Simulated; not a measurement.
# Conductance against length: chain of 1 thiophene ring with direct metal-carbon ends, between Au (111) faces with adatoms, and longer members

Aim: the decay constant of the conductance with molecular length.

Method: DFT PBE, plane waves, PAW; relaxation of a junction, electrodes held but for their tips, in the first sound run; inputs show where later runs differ.

### Step 1. Set-up

The cell holds 81 atoms: 74 Au, 4 C, 1 S and 2 H. Its edges and angles: a = 8.825 Å, b = 8.825 Å, c = 27.675 Å, α = 90.0°, β = 90.0°, γ = 60.0°. Electrodes: Au (111) 3x3 face with an adatom; the apex atoms were set 6.395 Å apart; the free molecule is c1ccsc1. Regions: lower lead, 37 atoms (37 Au); bridge, 7 atoms (4 C, 1 S and 2 H); upper lead, 37 atoms (37 Au). The structure is stacked along c, and the current runs across the ab planes.

### Step 2. Relaxation of the scattering region, 81 atoms, units 1

The bridge and the electrodes' tips relax, while 72 atoms stay at the lead's spacing, so that the ends still repeat as a lead.

input.yaml

```yaml
crystal:
  lattice:
    - [8.8246926292, 0.0, 0.0]
    - [4.4123463146, 7.6424079975, 0.0]
    - [0.0, 0.0, 27.6749700558]
  atoms:
    - { symbol: Au, position: [0.722222222, 0.722222222, 0.0] }
    - { symbol: Au, position: [0.722222222, 0.055555556, 0.0] }
    - { symbol: Au, position: [0.722222222, 0.388888889, 0.0] }
    - { symbol: Au, position: [0.055555556, 0.722222222, 0.0] }
    - { symbol: Au, position: [0.055555556, 0.055555556, 0.0] }
    - { symbol: Au, position: [0.055555556, 0.388888889, 0.0] }
    - { symbol: Au, position: [0.388888889, 0.722222222, 0.0] }
    - { symbol: Au, position: [0.388888889, 0.055555556, 0.0] }
    - { symbol: Au, position: [0.388888889, 0.388888889, 0.0] }
    - { symbol: Au, position: [0.833333333, 0.833333333, 0.086785175] }
    - { symbol: Au, position: [0.833333333, 0.166666667, 0.086785175] }
    - { symbol: Au, position: [0.833333333, 0.5, 0.086785175] }
    - { symbol: Au, position: [0.166666667, 0.833333333, 0.086785175] }
    - { symbol: Au, position: [0.166666667, 0.166666667, 0.086785175] }
    - { symbol: Au, position: [0.166666667, 0.5, 0.086785175] }
    - { symbol: Au, position: [0.5, 0.833333333, 0.086785175] }
    - { symbol: Au, position: [0.5, 0.166666667, 0.086785175] }
    - { symbol: Au, position: [0.5, 0.5, 0.086785175] }
    - { symbol: Au, position: [0.944444444, 0.944444444, 0.17357035] }
    - { symbol: Au, position: [0.944444444, 0.277777778, 0.17357035] }
    - { symbol: Au, position: [0.944444444, 0.611111111, 0.17357035] }
    - { symbol: Au, position: [0.277777778, 0.944444444, 0.17357035] }
    - { symbol: Au, position: [0.277777778, 0.277777778, 0.17357035] }
    - { symbol: Au, position: [0.277777778, 0.611111111, 0.17357035] }
    - { symbol: Au, position: [0.611111111, 0.944444444, 0.17357035] }
    - { symbol: Au, position: [0.611111111, 0.277777778, 0.17357035] }
    - { symbol: Au, position: [0.611111111, 0.611111111, 0.17357035] }
    - { symbol: Au, position: [0.055555556, 0.055555556, 0.260355525] }
    - { symbol: Au, position: [0.055555556, 0.388888889, 0.260355525] }
    - { symbol: Au, position: [0.055555556, 0.722222222, 0.260355525] }
    - { symbol: Au, position: [0.388888889, 0.055555556, 0.260355525] }
    - { symbol: Au, position: [0.388888889, 0.388888889, 0.260355525] }
    - { symbol: Au, position: [0.388888889, 0.722222222, 0.260355525] }
    - { symbol: Au, position: [0.722222222, 0.055555556, 0.260355525] }
    - { symbol: Au, position: [0.722222222, 0.388888889, 0.260355525] }
    - { symbol: Au, position: [0.722222222, 0.722222222, 0.260355525] }
    - { symbol: Au, position: [0.5, 0.5, 0.341065738] }
    - { symbol: C, position: [0.563122073, 0.499999959, 0.412195176] }
    - { symbol: C, position: [0.707856775, 0.500000091, 0.43085938] }
    - { symbol: C, position: [0.707856698, 0.500000259, 0.482355444] }
    - { symbol: C, position: [0.563121942, 0.500000241, 0.50101965] }
    - { symbol: S, position: [0.428139958, 0.500000317, 0.456607414] }
    - { symbol: H, position: [0.808844142, 0.50000019, 0.408618625] }
    - { symbol: H, position: [0.808844116, 0.500000279, 0.504596194] }
    - { symbol: Au, position: [0.5, 0.5, 0.572149087] }
    - { symbol: Au, position: [0.277777778, 0.277777778, 0.6528593] }
    - { symbol: Au, position: [0.277777778, 0.611111111, 0.6528593] }
    - { symbol: Au, position: [0.277777778, 0.944444444, 0.6528593] }
    - { symbol: Au, position: [0.611111111, 0.277777778, 0.6528593] }
    - { symbol: Au, position: [0.611111111, 0.611111111, 0.6528593] }
    - { symbol: Au, position: [0.611111111, 0.944444444, 0.6528593] }
    - { symbol: Au, position: [0.944444444, 0.277777778, 0.6528593] }
    - { symbol: Au, position: [0.944444444, 0.611111111, 0.6528593] }
    - { symbol: Au, position: [0.944444444, 0.944444444, 0.6528593] }
    - { symbol: Au, position: [0.388888889, 0.388888889, 0.739644475] }
    - { symbol: Au, position: [0.388888889, 0.722222222, 0.739644475] }
    - { symbol: Au, position: [0.388888889, 0.055555556, 0.739644475] }
    - { symbol: Au, position: [0.722222222, 0.388888889, 0.739644475] }
    - { symbol: Au, position: [0.722222222, 0.722222222, 0.739644475] }
    - { symbol: Au, position: [0.722222222, 0.055555556, 0.739644475] }
    - { symbol: Au, position: [0.055555556, 0.388888889, 0.739644475] }
    - { symbol: Au, position: [0.055555556, 0.722222222, 0.739644475] }
    - { symbol: Au, position: [0.055555556, 0.055555556, 0.739644475] }
    - { symbol: Au, position: [0.5, 0.5, 0.82642965] }
    - { symbol: Au, position: [0.5, 0.833333333, 0.82642965] }
    - { symbol: Au, position: [0.5, 0.166666667, 0.82642965] }
    - { symbol: Au, position: [0.833333333, 0.5, 0.82642965] }
    - { symbol: Au, position: [0.833333333, 0.833333333, 0.82642965] }
    - { symbol: Au, position: [0.833333333, 0.166666667, 0.82642965] }
    - { symbol: Au, position: [0.166666667, 0.5, 0.82642965] }
    - { symbol: Au, position: [0.166666667, 0.833333333, 0.82642965] }
    - { symbol: Au, position: [0.166666667, 0.166666667, 0.82642965] }
    - { symbol: Au, position: [0.611111111, 0.611111111, 0.913214825] }
    - { symbol: Au, position: [0.611111111, 0.944444444, 0.913214825] }
    - { symbol: Au, position: [0.611111111, 0.277777778, 0.913214825] }
    - { symbol: Au, position: [0.944444444, 0.611111111, 0.913214825] }
    - { symbol: Au, position: [0.944444444, 0.944444444, 0.913214825] }
    - { symbol: Au, position: [0.944444444, 0.277777778, 0.913214825] }
    - { symbol: Au, position: [0.277777778, 0.611111111, 0.913214825] }
    - { symbol: Au, position: [0.277777778, 0.944444444, 0.913214825] }
    - { symbol: Au, position: [0.277777778, 0.277777778, 0.913214825] }
kpoints:
  mp_grid: { grid: [2, 2, 1] }
scf:
  occupations: { method: fermi_dirac, width: 0.1 }
hamiltonian:
  xc: pbe
relax:
  constraints:
    - { sites: [0, 1, 2, 3, 4, 5, 6, 7, 8, 9, 10, 11, 12, 13, 14, 15, 16, 17, 18, 19, 20, 21, 22, 23, 24, 25, 26, 27, 28, 29, 30, 31, 32, 33, 34, 35, 45, 46, 47, 48, 49, 50, 51, 52, 53, 54, 55, 56, 57, 58, 59, 60, 61, 62, 63, 64, 65, 66, 67, 68, 69, 70, 71, 72, 73, 74, 75, 76, 77, 78, 79, 80] }
  f_tol: 0.05
  max_steps: 35
```

Launch:

```bash
$ dft run input.yaml --threads 16 --pin off --max-ram 61440MiB --backend cuda --events-out ev --progress --plain --runs-dir out
```

Numbers of over 12 decimals in the logs are rounded to 6 here.

Output:

```text
Warning: the atoms were moved onto the symmetric positions of the space group found under crystal.symmetry.tolerance 1.0e-5 (fractional; no operation is sought that the atoms, as they stand in a round, miss by more than twice it, and no atom is moved by as much as it), and the run uses the moved positions. Before a round's move an operation carried an atom to 4.59e-6 Å from where it should land, the largest such dist [...]
[...]
SCF 1 converged in 8 iterations: F = -974977.225918 eV  dr2 = 1.96e-5
[...]
relax step   1: F+E_penalty+E_count = -974977.22591770 eV  Δ(F+E_penalty+E_count) = +0.000e0 eV  max|allowed force component| = 1.491e0 eV/Å  Δτ_max = 0.0000 Å  (8 SCF iters, dr2 threshold 6.25e-5 eV, accepted)
[...]
SCF 2 converged in 5 iterations: F = -974977.282997 eV  dr2 = 5.91e-6
relax step   2: F+E_penalty+E_count = -974977.28299681 eV  Δ(F+E_penalty+E_count) = -5.708e-2 eV  max|allowed force component| = 6.999e-1 eV/Å  Δτ_max = 0.0491 Å  (5 SCF iters, dr2 threshold 1.00e-4 eV, accepted)
[...]
SCF 3 converged in 5 iterations: F = -974977.300791 eV  dr2 = 5.31e-6
relax step   3: F+E_penalty+E_count = -974977.30079135 eV  Δ(F+E_penalty+E_count) = -1.779e-2 eV  max|allowed force component| = 1.616e-1 eV/Å  Δτ_max = 0.0540 Å  (5 SCF iters, dr2 threshold 3.06e-5 eV, accepted)
[...]
relax step   4: F+E_penalty+E_count = -974977.30140516 eV  Δ(F+E_penalty+E_count) = -6.138e-4 eV  max|allowed force component| = 1.183e-1 eV/Å  Δτ_max = 0.0138 Å  (6 SCF iters, accepted)
[...]
SCF 5 converged in 5 iterations: F = -974977.302649 eV  dr2 = 7.40e-8
relax step   5: F+E_penalty+E_count = -974977.30264885 eV  Δ(F+E_penalty+E_count) = -1.244e-3 eV  max|allowed force component| = 6.369e-3 eV/Å  Δτ_max = 0.0065 Å  (5 SCF iters, accepted)
SCF converged after 5 iterations
[...]
- { symbol: Au, position: [0.277777778, 0.277778, 0.173570] }
    - { symbol: Au, position: [0.277777778, 0.611111, 0.173570] }
    - { symbol: Au, position: [0.611111, 0.944444, 0.173570] }
    - { symbol: Au, position: [0.611111111, 0.277778, 0.173570] }
    - { symbol: Au, position: [0.611111111, 0.611111, 0.173570] }
    - { symbol: Au, position: [0.055556, 0.055556, 0.260356] }
    - { symbol: Au, position: [0.055556, 0.388888889, 0.260356] }
    - { symbol: Au, position: [0.055556, 0.722222, 0.260356] }
    - { symbol: Au, position: [0.388889, 0.055556, 0.260356] }
    - { symbol: Au, position: [0.388889, 0.388888889, 0.260356] }
    - { symbol: Au, position: [0.388889, 0.722222, 0.260356] }
    - { symbol: Au, position: [0.722222, 0.055556, 0.260356] }
    - { symbol: Au, position: [0.722222, 0.388888889, 0.260356] }
    - { symbol: Au, position: [0.722222, 0.722222, 0.260356] }
    - { symbol: Au, position: [0.497254, 0.503571, 0.340571] }
    - { symbol: C, position: [0.552289, 0.500632, 0.410939] }
    - { symbol: C, position: [0.697949, 0.500163, 0.431221] }
    - { symbol: C, position: [0.698112, 0.499837, 0.481994] }
    - { symbol: C, position: [0.552921, 0.499368, 0.502276] }
    - { symbol: S, position: [0.418135, 0.5, 0.456607] }
    - { symbol: H, position: [0.800586, 0.500320, 0.409431] }
    - { symbol: H, position: [0.800906, 0.499680, 0.503784] }
    - { symbol: Au, position: [0.500825, 0.496429, 0.572643] }
    - { symbol: Au, position: [0.277777778, 0.277778, 0.652859] }
    - { symbol: Au, position: [0.277777778, 0.611111, 0.652859] }
    - { symbol: Au, position: [0.277778, 0.944444, 0.652859] }
    - { symbol: Au, position: [0.611111111, 0.277778, 0.652859] }
    - { symbol: Au, position: [0.611111111, 0.611111, 0.652859] }
    - { symbol: Au, position: [0.611111, 0.944444, 0.652859] }
    - { symbol: Au, position: [0.944444, 0.277778, 0.652859] }
    - { symbol: Au, position: [0.944444, 0.611111, 0.652859] }
    - { symbol: Au, position: [0.944444, 0.944444, 0.652859] }
    - { symbol: Au, position: [0.388889, 0.388888889, 0.739644] }
    - { symbol: Au, position: [0.388889, 0.722222, 0.739644] }
    - { symbol: Au, position: [0.388889, 0.055556, 0.739644] }
    - { symbol: Au, position: [0.722222, 0.388888889, 0.739644] }
    - { symbol: Au, position: [0.722222, 0.722222, 0.739644] }
    - { symbol: Au, position: [0.722222, 0.055556, 0.739644] }
    - { symbol: Au, position: [0.055556, 0.388888889, 0.739644] }
    - { symbol: Au, position: [0.055556, 0.722222, 0.739644] }
    - { symbol: Au, position: [0.055556, 0.055556, 0.739644] }
    - { symbol: Au, position: [0.5, 0.5, 0.826430] }
    - { symbol: Au, position: [0.500000, 0.833333, 0.826430] }
    - { symbol: Au, position: [0.500000, 0.166666667, 0.826430] }
    - { symbol: Au, position: [0.833333, 0.5, 0.826430] }
    - { symbol: Au, position: [0.833333, 0.833333, 0.826430] }
    - { symbol: Au, position: [0.833333, 0.166666667, 0.826430] }
    - { symbol: Au, position: [0.166667, 0.5, 0.826430] }
    - { symbol: Au, position: [0.166667, 0.833333, 0.826430] }
    - { symbol: Au, position: [0.166667, 0.166666667, 0.826430] }
    - { symbol: Au, position: [0.611111111, 0.611111, 0.913215] }
    - { symbol: Au, position: [0.611111, 0.944444, 0.913215] }
    - { symbol: Au, position: [0.611111111, 0.277778, 0.913215] }
    - { symbol: Au, position: [0.944444, 0.611111, 0.913215] }
    - { symbol: Au, position: [0.944444, 0.944444, 0.913215] }
    - { symbol: Au, position: [0.944444, 0.277778, 0.913215] }
    - { symbol: Au, position: [0.277777778, 0.611111, 0.913215] }
    - { symbol: Au, position: [0.277778, 0.944444, 0.913215] }
    - { symbol: Au, position: [0.277777778, 0.277778, 0.913215] }
```

It took 7.4 s on 1 × NVIDIA GB200 with 16 threads of Arm Neoverse V2, shared host; peak memory 1.8 GiB.

Relaxation path:

```
step  energy less that of the first step (eV)  largest force component (eV/Å)
   1                                   0.0000                          1.4912
   2                                  -0.0571                          0.6999
   3                                  -0.0749                          0.1616
   4                                  -0.0755                          0.1183
   5                                  -0.0767                          0.0064
```

The atoms that moved most (Å):

```
atom      dx      dy      dz  length
 C41  -0.093  -0.005   0.035   0.099
 C38  -0.093   0.005  -0.035   0.099
 S42  -0.088   0.000   0.000   0.088
 C40  -0.087  -0.001  -0.010   0.087
 C39  -0.087   0.001   0.010   0.087
 H44  -0.071  -0.002  -0.022   0.075
 H43  -0.071   0.002   0.022   0.075
Au37  -0.008   0.027  -0.014   0.032
```

This step gave:

```yaml
energy_at_zero_smearing: -974976.6656 eV
```

The largest force component on a free atom ends at 0.006 eV/Å, under the limit of 0.05. The apex atoms end 6.42 Å apart, and their nearest bridge atoms lie at 2.00 Å (Au–C) and 2.00 Å (Au–C).

(Continued in part 2 of 4.)

[Logs are printed without paths, hosts, clocks, repeated set-up lines and the standing remarks that a program may print on its own settings, such as how far it seeks lower states.]

[Hosts, paths, dates, database ids (printed as entryN), source tags and the programs' standing remarks are cut or masked in the printed files.]
